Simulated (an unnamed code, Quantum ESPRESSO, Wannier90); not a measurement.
# Ballistic channels from Wannier functions: zigzag graphene ribbon, 2 chains, no spin, part 2 of 5

Wanted: localised orbitals and the quantum conductance of this wire: zigzag graphene ribbon, 2 chains, no spin.

Quantum ESPRESSO 7.5 and Wannier90 3.1.0; plane-wave DFT, PBE, GBRV ultrasoft pseudopotentials; cross-check by the unnamed code with PAW datasets.

So far. Step 2 (Self-consistent run): The run needed 15 iterations to bring the estimated error under 1e-07 Ry; the largest force on any atom, held or free, is 2.24 eV/Å.

## (4) Neighbour list from wannier90 -pp

Level of this step: maximally localised Wannier functions and ballistic conductance; plane-wave DFT, PBE, GBRV ultrasoft pseudopotentials (Wannier90).

The .win file sets projections and windows: states in the frozen window are kept exactly, the outer window gives room to disentangle.

wan.win reads:

```
num_wann = 4
num_bands = 19
num_iter = 200
num_print_cycles = 20
conv_tol = 1e-8
conv_window = 5
guiding_centres = true
dis_num_iter = 1500
dis_conv_tol = 1e-8
dis_win_min = -11.3922
dis_win_max = 9.6078
dis_froz_max = -1.5922
dis_froz_min = -4.3922
search_shells = 120
fermi_energy = -2.3922

transport = true
transport_mode = bulk
one_dim_axis = z
dist_cutoff = 17.12
dist_cutoff_mode = one_dim
tran_win_min = -4.0
tran_win_max = 2.0
tran_energy_step = 0.02

bands_plot = true
bands_num_points = 96
begin kpoint_path
G 0.0 0.0 0.0 Z 0.0 0.0 0.5
end kpoint_path

begin projections
C:py
end projections

begin unit_cell_cart
ang
  13.0200000000 0.0000000000 0.0000000000
  0.0000000000 9.0000000000 0.0000000000
  0.0000000000 0.0000000000 2.4595121467
end unit_cell_cart

begin atoms_frac
  H  -0.1927803380 0.0000000000 0.0000000000
  C  -0.1090629800 0.0000000000 0.0000000000
  C  0.1090629800 0.0000000000 0.0000000000
  H  0.1927803380 0.0000000000 0.0000000000
  C  -0.0545314900 0.0000000000 0.4999999702
  C  0.0545314900 0.0000000000 0.4999999702
end atoms_frac

mp_grid = 1 1 14
begin kpoints
  0.0 0.0 0.0000000000
  0.0 0.0 0.0714285714
  0.0 0.0 0.1428571429
  0.0 0.0 0.2142857143
  0.0 0.0 0.2857142857
  0.0 0.0 0.3571428571
  0.0 0.0 0.4285714286
  0.0 0.0 0.5000000000
  0.0 0.0 0.5714285714
  0.0 0.0 0.6428571429
  0.0 0.0 0.7142857143
  0.0 0.0 0.7857142857
  0.0 0.0 0.8571428571
  0.0 0.0 0.9285714286
end kpoints
```

On the command line:

```bash
$ OMP_NUM_THREADS=1 wannier90.x -pp wan > wan.pp.log
```

Output:

```text
+---------------------------------------------------+
             |                                                   |
             |                   WANNIER90                       |
             |                                                   |
             +---------------------------------------------------+
             |                                                   |
             |        Welcome to the Maximally-Localized         |
             |        Generalized Wannier Functions code         |
             |                             |
             |                                                   |
             |                                                   |
             |  Wannier90 Developer Group:                       |
             |    Giovanni Pizzi    (EPFL)                       |
             |    Valerio Vitale    (Cambridge)                  |
             |    David Vanderbilt  (Rutgers University)         |
             |    Nicola Marzari    (EPFL)                       |
             |    Ivo Souza         (Universidad del Pais Vasco) |
             |    Arash A. Mostofi  (Imperial College London)    |
             |    Jonathan R. Yates (University of Oxford)       |
             |                                                   |
             |  For the full list of Wannier90 3.x authors,      |
             |  please check the code documentation and the      |
             |  README on the GitHub page of the code            |
             |                                                   |
             |                                                   |
             |  Please cite                                      |
             |                                                   |
             |  [ref] "Wannier90 as a community code:            |
             |        new features and applications",            |
             |        G. Pizzi et al., J. Phys. Cond. Matt. 32,  |
             |        165902 (2020).                             |
             |            |
             |                                                   |
             |  in any publications arising from the use of      |
             |  this code. For the method please cite            |
             |                                                   |
             |  [ref] "Maximally Localized Generalised Wannier   |
             |         Functions for Composite Energy Bands"     |
             |         N. Marzari and D. Vanderbilt              |
             |         Phys. Rev. B 56 12847 (1997)              |
             |                                                   |
             |  [ref] "Maximally Localized Wannier Functions     |
             |         for Entangled Energy Bands"               |
             |         I. Souza, N. Marzari and D. Vanderbilt    |
             |         Phys. Rev. B 65 035109 (2001)             |
             |                                                   |
             |                                                   |
             | Copyright (c) 1996-2020                           |
             |        The Wannier90 Developer Group and          |
             |        individual contributors                    |
             |                                                   |
             |      Release: 3.1.0        5th March    2020      |
             |                                                   |
             | This program is free software; you can            |
             | redistribute it and/or modify it under the terms  |
             | of the GNU General Public License as published by |
             | the Free Software Foundation; either version 2 of |
             | the License, or (at your option) any later version|
             |                                                   |
             | This program is distributed in the hope that it   |
             | will be useful, but WITHOUT ANY WARRANTY; without |
             | even the implied warranty of MERCHANTABILITY or   |
             | FITNESS FOR A PARTICULAR PURPOSE. See the GNU     |
             | General Public License for more details.          |
             |                                                   |
             | You should have received a copy of the GNU General|
             | Public License along with this program; if not,   |
             | write to the Free Software Foundation, Inc.,      |
             | 675 Mass Ave, Cambridge, MA 02139, USA.           |
             |                                                   |
             +---------------------------------------------------+
[date or host left out]
             +---------------------------------------------------+

 ******************************************************************************
 * -> Using CODATA 2006 constant values                                       *
 *    (                      *
 * -> Using Bohr value from CODATA                                            *
 ******************************************************************************

 Running in serial (with parallel executable)

                                    ------
                                    SYSTEM
                                    ------

                              Lattice Vectors (Ang)
                    a_1    13.020000   0.000000   0.000000
                    a_2     0.000000   9.000000   0.000000
                    a_3     0.000000   0.000000   2.459512

                   Unit Cell Volume:     288.20563  (Ang^3)

                        Reciprocal-Space Vectors (Ang^-1)
                    b_1     0.482580   0.000000   0.000000
                    b_2     0.000000   0.698132   0.000000
                    b_3     0.000000   0.000000   2.554647

 *----------------------------------------------------------------------------*
 |   Site       Fractional Coordinate          Cartesian Coordinate (Ang)     |
 +----------------------------------------------------------------------------+
 | H    1  -0.19278   0.00000   0.00000   |   -2.51000   0.00000   0.00000    |
 | H    2   0.19278   0.00000   0.00000   |    2.51000   0.00000   0.00000    |
 | C    1  -0.10906   0.00000   0.00000   |   -1.42000   0.00000   0.00000    |
 | C    2   0.10906   0.00000   0.00000   |    1.42000   0.00000   0.00000    |
 | C    3  -0.05453   0.00000   0.50000   |   -0.71000   0.00000   1.22976    |
 | C    4   0.05453   0.00000   0.50000   |    0.71000   0.00000   1.22976    |
 *----------------------------------------------------------------------------*
                                ------------
[...]
|  Iterations before starting guiding centres:                 0             |
 |  Iterations between using guiding centres  :                 1             |
 *----------------------------------------------------------------------------*
 *------------------------------- DISENTANGLE --------------------------------*
 |  Using band disentanglement                :                 T             |
 |  Total number of iterations                :              1500             |
 |  Mixing ratio                              :             0.500             |
 |  Convergence tolerence                     :         1.000E-08             |
 |  Convergence window                        :                 3             |
 *----------------------------------------------------------------------------*
 *-------------------------------- PLOTTING ----------------------------------*
 |  Plotting interpolated bandstructure       :                 T             |
 |   Number of K-path sections                :                 1             |
 |   Divisions along first K-path section     :                96             |
 |   Output format                            :           gnuplot             |
 |   Output mode                              :               s-k             |
 *----------------------------------------------------------------------------*
 |   K-space path sections:                                                   |
 |    From: G       0.000  0.000  0.000     To: Z       0.000  0.000  0.500   |
 *----------------------------------------------------------------------------*
 *------------------------------- TRANSPORT ----------------------------------*
 |  Transport mode                            :              bulk             |
 |   Hamiltonian from external files          :                 F             |
 |   System extended in                       :                 z             |
 |   Centre of the unit cell to which WF are translated (fract. coords):      |
 |                                       0.000000,    0.000000,    0.000000   |
 |  Fermi energy (eV)                         :            -2.392             |
 *----------------------------------------------------------------------------*

 *---------------------------------- K-MESH ----------------------------------*
 +----------------------------------------------------------------------------+
 |                    Distance to Nearest-Neighbour Shells                    |
 |                    ------------------------------------                    |
 |          Shell             Distance (Ang^-1)          Multiplicity         |
 |          -----             -----------------          ------------         |
 |             1                   0.182475                      2            |
 |             2                   0.364950                      2            |
 |             3                   0.482580                      2            |
 |             4                   0.515926                      4            |
 |             5                   0.547424                      2            |
 |             6                   0.605038                      4            |
 |             7                   0.698132                      2            |
 |             8                   0.721585                      4            |
 |             9                   0.729765                      4            |
 |            10                   0.729899                      2            |
 |            11                   0.787767                      4            |
 |            12                   0.848688                      4            |
 |            13                   0.868083                      8            |
 |            14                   0.875006                      4            |
 |            15                   0.887165                      4            |
 |            16                   0.912374                      2            |
[...]
|           113                   2.055957                      4            |
 |           114                   2.060780                      8            |
 |           115                   2.063706                      4            |
 |           116                   2.064276                      4            |
 |           117                   2.064419                      4            |
 |           118                   2.076884                      8            |
 |           119                   2.084508                      8            |
 |           120                   2.084875                      8            |
 +----------------------------------------------------------------------------+
 | The b-vectors are chosen automatically                                     |
 | SVD found small singular value, Rejecting this shell and trying the next   |
 | SVD found small singular value, Rejecting this shell and trying the next   |
 | The following shells are used:   1,  3,  7                                 |
 +----------------------------------------------------------------------------+
 |                        Shell   # Nearest-Neighbours                        |
 |                        -----   --------------------                        |
 |                          1               2                                 |
 |                          3               2                                 |
 |                          7               2                                 |
 +----------------------------------------------------------------------------+
 | Completeness relation is fully satisfied [Eq. (B1), PRB 56, 12847 (1997)]  |
 +----------------------------------------------------------------------------+
 |                  b_k Vectors (Ang^-1) and Weights (Ang^2)                  |
 |                  ----------------------------------------                  |
 |            No.         b_k(x)      b_k(y)      b_k(z)        w_b           |
 |            ---        --------------------------------     --------        |
 |             1         0.000000    0.000000    0.182475    15.016347        |
 |             2         0.000000    0.000000   -0.182475    15.016347        |
 |             3         0.482580    0.000000    0.000000     2.147001        |
 |             4        -0.482580    0.000000    0.000000     2.147001        |
 |             5         0.000000    0.698132    0.000000     1.025877        |
 |             6         0.000000   -0.698132    0.000000     1.025877        |
 +----------------------------------------------------------------------------+
 |                           b_k Directions (Ang^-1)                          |
 |                           -----------------------                          |
 |            No.           x           y           z                         |
 |            ---        --------------------------------                     |
 |             1         0.000000    0.000000    0.182475                     |
 |             2         0.482580    0.000000    0.000000                     |
 |             3         0.000000    0.698132    0.000000                     |
 +----------------------------------------------------------------------------+

 *============================================================================*

 Starting a new Wannier90 calculation ...

 Exiting... wan.nnkp written.
```

## (5) Overlaps and projections

pw2wannier90.x computes the overlaps between neighbouring k-points and the projections.

wan.p2w.in reads:

```
&inputpp
  prefix = 'nscf'
  outdir = './out'
  seedname = 'wan'
  write_mmn = .true.
  write_amn = .true.
  write_unk = .false.
/
```

On the command line:

```bash
$ OMP_NUM_THREADS=1 mpirun -n 2 pw2wannier90.x -in wan.p2w.in > wan.p2w.out
```

Output:

```text
[banner, memory and clock lines left out]
Program PW2WANNIER v.7.5 starts

          URL

     Reading nscf_save data

     ./out/nscf.save/

     IMPORTANT: XC functional enforced from input :
     Exchange-correlation= PBE
                           (   1   4   3   4   0   0   0)
     Any further DFT definition will be discarded
     Please, verify this is what you really want

     negative rho (up, down):  4.121E-04 0.000E+00
     Reading collected, re-writing distributed wavefunctions

      Spin CASE ( default = unpolarized )

  Wannier mode is: standalone

  -----------------
  *** Reading nnkp
  -----------------

  Checking info from wannier.nnkp file

  - Real lattice is ok
  - Reciprocal lattice is ok
  - K-points are ok
  - Number of wannier functions is ok (  4)
  - All guiding functions are given

  Projections:
   -0.109060    0.000000    0.000000  1  3  1    1.000000
    0.109060    0.000000    0.000000  1  3  1    1.000000
   -0.054530    0.000000    0.094451  1  3  1    1.000000
    0.054530    0.000000    0.094451  1  3  1    1.000000

  Reading data about k-point neighbours

  All neighbours are found

  Opening pp-files

  *** Compute  A projections

  Number of local k points =       14
       1       2       3       4       5       6       7       8       9      10
      11      12      13      14
  AMN calculated

  ---------------
  *** Compute  M
  ---------------

  Number of local k points =       14
       1       2       3       4       5       6       7       8       9      10
      11      12      13      14
  MMN calculated

  *** Orbital terms are not computed

  *** SHC terms are not computed

  ----------------
  *** Write bands
  ----------------

  *** Plot info is not printed

  *** Parity info is not printed

  ------------
  *** Stop pp
  ------------

     Internal routines:
```

(Continued in part 3 of 5.)

[Logs are printed without paths, hosts, clocks, repeated set-up lines and the standing remarks that a program may print on its own settings, such as how far it seeks lower states.]

[Hosts, paths, dates, database ids (printed as entryN), source tags and the programs' standing remarks are cut or masked in the printed files.]

[Maps of the electrostatic potential energy from the unnamed code leave out the sawtooth potential of an applied field or a dipole correction, so their vacuum need not be flat; planar profiles and work functions include it.]
